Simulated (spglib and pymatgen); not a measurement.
This cell was written in a non-standard basis with a shifted origin.

```
Cs(TeO3)2
1.0
   -3.20561     1.85024     6.43980
   -1.90469    -2.03977    12.63220
    0.76656     4.72831    12.01734
Cs O Te
2 12 4
Direct
  0.33902   0.10875   0.45337
  0.09348   0.35429   0.69891
  0.37897   0.66075   0.41342
  0.19507   0.66075   0.00537
  0.01124   0.04674   0.39136
  0.23743   0.80229   0.14691
  0.64169   0.80608   0.76091
  0.42126   0.41629   0.76091
  0.79081   0.04674   0.00158
  0.37897   0.06880   0.00537
  0.05353   0.80229   0.73886
  0.79081   0.65696   0.39136
  0.64169   0.41629   0.15070
  0.05353   0.39424   0.14691
  0.21625   0.73152   0.07614
  0.21625   0.73152   0.57614
  0.21625   0.23152   0.07614
  0.71625   0.73152   0.07614
```

**Question.** Reduce this cell to its standard setting and name the space group.

**Answer.** Trigonal, point group -3m, Pearson symbol hR18; the primitive cell holds 18 atoms. Sites, in one of the equivalent choices of origin:

Space group R-3m, hexagonal axes (No. 166); a = b = 7.302 Å, c = 18.346 Å, α = β = 90.00°, γ = 120.00°

```csv
atom,site,symmetry,x,y,z
Cs,6c,3m,0.0000,0.0000,0.1228
Te,9e,.2/m,0.0000,0.5000,0.0000
Te,3b,-3m,0.0000,0.0000,0.5000
O,18h,.m,0.4068,0.2034,0.0186
O,18h,.m,0.0613,0.5306,0.1014
```

The structure is the DFT-relaxed one (GGA, GGA+U or r2SCAN) of Materials Project entry mp-561786. Analysis: spglib and pymatgen, 0.01 Å.
